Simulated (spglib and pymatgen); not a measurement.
Total pair distribution g(r) of the ideal crystal, all pairs weighted alike, broadened by a Gaussian of σ = 0.08 Å:

```
r (Å) | g(r)
      2.0 |  0.00
      2.1 |  0.05
      2.2 | ####### 0.92
      2.3 | ########################## 3.55
      2.4 | ###################### 2.98
      2.5 | #### 0.56
      2.6 |  0.03
      2.7 | ## 0.22
      2.8 | ######## 1.02
      2.9 | ######### 1.17
      3.0 | ############### 2.06
      3.1 | ############################## 4.04
      3.2 | ############## 1.91
      3.3 | # 0.20
      3.4 |  0.06
      3.5 | ## 0.32
      3.6 | ##### 0.64
      3.7 | ###### 0.80
      3.8 | ### 0.39
      3.9 | #### 0.49
      4.0 | ############### 1.95
      4.1 | ################ 2.21
      4.2 | ##### 0.69
      4.3 |  0.05
      4.4 |  0.01
      4.5 | ## 0.27
      4.6 | ############ 1.65
      4.7 | ################ 2.22
      4.8 | ###### 0.74
      4.9 | # 0.15
      5.0 | ##### 0.73
      5.1 | ########### 1.51
      5.2 | ##### 0.71
      5.3 | #### 0.48
      5.4 | ####### 0.98
      5.5 | ############ 1.63
      5.6 | ############# 1.80
      5.7 | ############### 1.97
      5.8 | ########## 1.38
      5.9 | ### 0.36
      6.0 | ## 0.21
```

Problem. Pick the candidate that matches the pair distribution.
(A) K(PRu)2, I4/mmm (No. 139), a = b = 4.0231 Å, c = 12.4936 Å, α = β = γ = 90.00°
(B) Dy(PRu)2, I4/mmm (No. 139), a = b = 4.0341 Å, c = 9.5134 Å, α = β = γ = 90.00°
(C) DyRu3C, Pm-3m (No. 221), a = b = c = 4.1347 Å, α = β = γ = 90.00°

Solution. B, Dy(PRu)2, I4/mmm (No. 139), a = b = 4.0341 Å, c = 9.5134 Å, α = β = γ = 90.00°

Other candidates: K(PRu)2, DFT-relaxed, Materials Project mp-1207022; DyRu3C, DFT-relaxed, Materials Project mp-1206121.

The structure is the DFT-relaxed one (GGA, GGA+U or r2SCAN) of Materials Project entry mp-569089. By spglib and pymatgen, symprec 0.01 Å.
